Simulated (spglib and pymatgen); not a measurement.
DyGa6: tetragonal, a = 5.9137 Å, b = 5.9137 Å, c = 7.4944 Å, α = 90.00°, β = 90.00°, γ = 90.00°.

**Question.** Give the spacings of the planes (1 -2 3) and (231) and the angle between them.

**Answer.** d(1 -2 3) = 1.816 Å, d(231) = 1.602 Å, angle between normals 100.2°; both lie in the zone [-11 5 7].

**Question.** Compute d for (310) and (111) and their interplanar angle.

**Answer.** d(310) = 1.870 Å, d(111) = 3.652 Å, angle between normals 38.6°; both lie in the zone [1 -3 2].

**Question.** Compute d for (233) and (-1 2 0) and their interplanar angle.

**Answer.** d(233) = 1.371 Å, d(-1 2 0) = 2.645 Å, angle between normals 65.5°; both lie in the zone [-6 -3 7].

The structure is the DFT-relaxed one (GGA, GGA+U or r2SCAN) of Materials Project entry mp-1104534. By spglib and pymatgen, symprec 0.01 Å.
